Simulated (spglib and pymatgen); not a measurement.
## Sr(CdGe)2 in I4/mmm

Space group I4/mmm (No. 139); a = b = 4.527 Å, c = 11.690 Å, α = β = γ = 90.00°

```tsv
atom	site	symmetry	x	y	z
Sr	2a	4/mmm	0.0000	0.0000	0.0000
Cd	4d	-4m2	0.0000	0.5000	0.2500
Ge	4e	4mm	0.0000	0.0000	0.3914
```

Expand the sites to the full conventional cell.

10 atoms, in fractional coordinates:

```
atom       x       y       z
----  ------  ------  ------
Sr    0.0000  0.0000  0.0000
Sr    0.5000  0.5000  0.5000
Cd    0.0000  0.5000  0.2500
Cd    0.0000  0.5000  0.7500
Cd    0.5000  0.0000  0.2500
Cd    0.5000  0.0000  0.7500
Ge    0.0000  0.0000  0.3914
Ge    0.0000  0.0000  0.6086
Ge    0.5000  0.5000  0.1086
Ge    0.5000  0.5000  0.8914
```

The structure is the DFT-relaxed one (GGA, GGA+U or r2SCAN) of Materials Project entry mp-7881. By spglib and pymatgen, symprec 0.01 Å.
